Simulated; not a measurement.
# How many bands does the GW gap of Ge2MoN4 (monolayer) need?

How do accuracy and time trade against each other in G0W0 on Ge2MoN4 (monolayer)?

Method: G0W0 on LDA, plane waves, PAW; PAW set soft_1.

This is a report of a sequence of runs, with most program output left out.

## Step 1: The starting structure

The cell holds 7 atoms: 1 Mo, 4 N and 2 Ge. Cell: a = 2.974 Å, b = 2.974 Å, c = 37.700 Å, α = 90.0°, β = 90.0°, γ = 120.0°. Vacuum lies along c.

Structure file:

```xyz
7
Lattice="2.9743 0.0000 0.0000 -1.4872 2.5759 0.0000 0.0000 0.0000 37.7000" Properties=species:S:1:pos:R:3
Mo    0.0000    0.0000   18.8500
N     0.0000    1.7172   20.0456
N     0.0000    1.7172   17.6544
Ge    0.0000    1.7172   21.8912
Ge    0.0000    1.7172   15.8088
N     1.4872    0.8586   22.4851
N     1.4872    0.8586   15.2149
```

The structure was relaxed with LDA. The runs that relaxed it are not among those shown. The Coulomb interaction is cut off across the vacuum.

## Step 2: 56 empty bands, screening to 19.5 eV

Now the one-shot GW correction: screening in the RPA, then the self-energy of the levels asked for. This step takes PAW set soft_1 files.

The input, input.yaml:

```yaml
crystal:
  lattice:
    - [2.9743497379, 0.0, 0.0]
    - [-1.4871748689, 2.5758624327, 0.0]
    - [0.0, 0.0, 37.7]
  atoms:
    - { symbol: Mo, position: [0.0, 0.0, 0.5] }
    - { symbol: "N", position: [0.3333333333, 0.6666666667, 0.5317146755] }
    - { symbol: "N", position: [0.3333333333, 0.6666666667, 0.4682853245] }
    - { symbol: Ge, position: [0.3333333333, 0.6666666667, 0.5806690192] }
    - { symbol: Ge, position: [0.3333333333, 0.6666666667, 0.4193309808] }
    - { symbol: "N", position: [0.6666666667, 0.3333333333, 0.5964224723] }
    - { symbol: "N", position: [0.6666666667, 0.3333333333, 0.4035775277] }
  periodic: [true, true, false]
kpoints:
  mp_grid: { grid: [6, 6, 1] }
hamiltonian:
  xc: lda
  pseudopotentials: { kind: paw, paw: { folder: soft_1 }, xc_functional: pbe }
scf:
  occupations: { method: fixed }
gw:
  n_empty_bands: 56
  ecut_chi: 19.5
  qp_bands: [v2, c2]
  qp_kpoints: band_edges
  screening: { model: contour_deformation }
```

Run with:

```bash
$ dft run input.yaml --threads 4 --pin off --max-ram 17510MiB --backend cpu --events-out ev --progress --plain --runs-dir out
```

It took 43 s on 4 threads of Arm Neoverse N1, shared host; peak memory 0.85 GiB.

Numbers from this step:

```
bands summed                                 : 87
plane waves in the screening matrix          : 27
q-points in the mesh                         : 36
G0W0 gap on the mesh                         : 1.775 eV
k of the valence top                         : 0, 0, 0
k of the conduction bottom                   : 0.3333, 0.3333, 0
starting gap on the mesh                     : 1.021 eV
Z at the valence top                         : 0.7687
Z at the conduction bottom                   : 0.7592
least direct G0W0 gap on the computed points : 2.384 eV
```

The gap on the mesh goes from 1.02 eV to 1.78 eV, a correction of +0.75 eV. The program marks an edge row as in doubt. Between the two edge states, bare exchange in place of the xc potential would open the gap by 4.60 eV, and correlation takes back 3.84 eV.

## Step 3: 159 empty bands, screening to 39 eV

Bands and screening cutoff are moved together, since each hides the error of the other.

input.yaml: that of step 2 with these lines changed.

```diff
@@ -22,4 +22,4 @@
 gw:
-  n_empty_bands: 56
-  ecut_chi: 19.5
+  n_empty_bands: 159
+  ecut_chi: 39.0
   qp_bands: [v2, c2]
```

Run time: 98 s. Hardware: 4 threads; peak memory 1.5 GiB.

Numbers from this step:

| Property | Result |
| --- | --- |
| bands summed | 190 |
| plane waves in the screening matrix | 189 |
| q-points in the mesh | 36 |
| G0W0 gap on the mesh | 1.727 eV |
| k of the valence top | 0, 0, 0 |
| k of the conduction bottom | 0.3333, 0.3333, 0 |
| starting gap on the mesh | 1.021 eV |
| Z at the valence top | 0.7570 |
| Z at the conduction bottom | 0.7461 |
| least direct G0W0 gap on the computed points | 2.411 eV |

Against the run with 6×6×1 mesh, 56 empty bands, screening to 19.5 eV, PAW set soft_1 files, the gap moves by −0.05 eV.

## Step 4: 343 empty bands, screening to 65 eV

input.yaml: that of step 3 with these lines changed.

```diff
@@ -21,5 +21,6 @@
   occupations: { method: fixed }
+  convergence: { dr2_threshold: 1.0e-10 }
 gw:
-  n_empty_bands: 159
-  ecut_chi: 39.0
+  n_empty_bands: 343
+  ecut_chi: 65.0
   qp_bands: [v2, c2]
```

Run time: 5.8 min. Hardware: 4 threads; peak memory 3.1 GiB.

This step gave:

| Item | Value |
| --- | --- |
| bands summed | 374 |
| plane waves in the screening matrix | 283 |
| G0W0 gap on the mesh | 1.700 eV |
| k of the valence top | 0, 0, 0 |
| k of the conduction bottom | 0.3333, 0.3333, 0 |
| starting gap on the mesh | 1.021 eV |
| least direct G0W0 gap on the computed points | 2.412 eV |

Against the run with 6×6×1 mesh, 159 empty bands, screening to 39 eV, PAW set soft_1 files, the gap moves by −0.03 eV.

## Step 5: 631 empty bands, screening to 97.5 eV

input.yaml: that of step 4 with these lines changed.

```diff
@@ -21,6 +21,5 @@
   occupations: { method: fixed }
-  convergence: { dr2_threshold: 1.0e-10 }
 gw:
-  n_empty_bands: 343
-  ecut_chi: 65.0
+  n_empty_bands: 631
+  ecut_chi: 97.5
   qp_bands: [v2, c2]
```

The job ended after 22 min (4 threads; peak memory 7.1 GiB; 86 min of CPU time).

Numbers from this step:

* bands summed: 662
* plane waves in the screening matrix: 679
* G0W0 gap on the mesh: 1.716 eV
* k of the valence top: 0, 0, 0
* k of the conduction bottom: 0.3333, 0.3333, 0
* starting gap on the mesh: 1.021 eV
* least direct G0W0 gap on the computed points: 2.440 eV

Against the run with 6×6×1 mesh, 343 empty bands, screening to 65 eV, PAW set soft_1 files, the gap moves by +0.016 eV.

## Step 6: Changing the k mesh: 3×3×1 mesh, 159 empty bands, screening to 39 eV, PAW set soft_1 files

Only the mesh changes. It samples the long-range screening, which converges on its own terms. Bands and cutoff differ from the step before, so it is read against an earlier run that matches them.

input.yaml: that of step 5 with these lines changed.

```diff
@@ -15,3 +15,3 @@
 kpoints:
-  mp_grid: { grid: [6, 6, 1] }
+  mp_grid: { grid: [3, 3, 1] }
 hamiltonian:
@@ -22,4 +22,4 @@
 gw:
-  n_empty_bands: 631
-  ecut_chi: 97.5
+  n_empty_bands: 159
+  ecut_chi: 39.0
   qp_bands: [v2, c2]
```

The job ended after 27 s (4 threads; peak memory 1.2 GiB).

Numbers from this step:

* bands summed: 190
* plane waves in the screening matrix: 189
* G0W0 gap on the mesh: 1.228 eV
* k of the valence top: 0, 0, 0
* k of the conduction bottom: 0.3333, 0.3333, 0
* starting gap on the mesh: 0.9632 eV
* least direct G0W0 gap on the computed points: 2.101 eV

Against the run with 6×6×1 mesh, 159 empty bands, screening to 39 eV, PAW set soft_1 files, the gap moves by −0.50 eV, while the start moved by −0.06 eV.

## Step 7: Changing the k mesh: 9×9×1 mesh, 159 empty bands, screening to 39 eV, PAW set soft_1 files

input.yaml: that of step 6 with these lines changed.

```diff
@@ -15,3 +15,3 @@
 kpoints:
-  mp_grid: { grid: [3, 3, 1] }
+  mp_grid: { grid: [9, 9, 1] }
 hamiltonian:
```

Run time: 5.3 min. Hardware: 4 threads; peak memory 1.5 GiB.

Numbers from this step:

- bands summed: 190
- plane waves in the screening matrix: 189
- G0W0 gap on the mesh: 1.762 eV
- k of the valence top: 0, 0, 0
- k of the conduction bottom: 0.3333, 0.3333, 0
- starting gap on the mesh: 1.024 eV
- least direct G0W0 gap on the computed points: 2.416 eV

Against the run with 3×3×1 mesh, 159 empty bands, screening to 39 eV, PAW set soft_1 files, the gap moves by +0.53 eV, while the start moved by +0.06 eV.

## Step 8: The runs together

Times are wall times on 4 threads of Arm Neoverse N1, shared host, good to a factor of about two.

```tsv
mesh	files	frequency	bands summed	cutoff (eV)	start (eV)	G0W0 (eV)	time	host memory (GiB)
6×6×1	PAW set soft_1	contour deformation	87	19.5	1.021	1.775	43 s	0.85
6×6×1	PAW set soft_1	contour deformation	190	39	1.021	1.727	98 s	1.5
6×6×1	PAW set soft_1	contour deformation	374	65	1.021	1.700	5.8 min	3.1
6×6×1	PAW set soft_1	contour deformation	662	97.5	1.021	1.716	22 min	7.1
3×3×1	PAW set soft_1	contour deformation	190	39	0.963	1.228	27 s	1.2
9×9×1	PAW set soft_1	contour deformation	190	39	1.024	1.762	5.3 min	1.5
```

How the two edges are built up, in eV (the quasiparticle level is the starting level plus Σx plus Σc less Vxc):

```tsv
run	edge	start	Σx	Σc	Vxc	Z	QP
87 bands	valence top	-5.72	-20.19	1.29	-19.91	0.77	-4.71
87 bands	conduction bottom	-4.70	-17.01	-2.55	-21.32	0.76	-2.93
190 bands	valence top	-5.72	-20.19	0.99	-19.91	0.76	-5.01
190 bands	conduction bottom	-4.70	-17.01	-2.90	-21.32	0.75	-3.28
374 bands	valence top	-5.72	-20.19	0.72	-19.91	0.75	-5.28
374 bands	conduction bottom	-4.70	-17.01	-3.20	-21.32	0.74	-3.58
662 bands	valence top	-5.72	-20.19	0.51	-19.91	0.75	-5.49
662 bands	conduction bottom	-4.70	-17.01	-3.39	-21.32	0.73	-3.77
```

## Step 9: Summary of results

```yaml
87_bands_19p5_ev: 1.775 eV
190_bands_39_ev: 1.727 eV
374_bands_65_ev: 1.700 eV
662_bands_97p5_ev: 1.716 eV
mesh_and_start: 6×6×1, LDA
```

What this shows: From 87 to 662 bands the gap moves by −0.06 eV while the time grows 31-fold. Σc changes by −0.78 eV at the valence top and −0.84 eV at the conduction bottom, so the levels themselves move more than the gap between them. The gap turns back along the series, so no limit is drawn from it. On the 3×3×1 mesh in place of 6×6×1 the gap differs by −0.50 eV, of which −0.06 eV is already in the start. On the 9×9×1 mesh in place of 6×6×1 the gap differs by +0.04 eV, of which +0.003 eV is already in the start. The mesh in the plane is coarse for a sheet; gap and any exciton binding can still move on denser ones. The many-body steps are scalar-relativistic: spin-orbit coupling is not in them.

[Paths, hosts, dates, memory and timing lines, banners, echoed tables and standing remarks are left out of the program output.]

[Logs are printed without paths, hosts, clocks, repeated set-up lines and the standing remarks that a program may print on its own settings, such as how far it seeks lower states.]

[Runs of the session that timed out or met a known fault of the program may be left out.]

[Cells called generated may have been cut or substituted from an entry of the Crystallography Open Database or the Materials Project.]

[Hosts, paths, dates, database ids (printed as entryN), source tags and the programs' standing remarks are cut or masked in the printed files.]
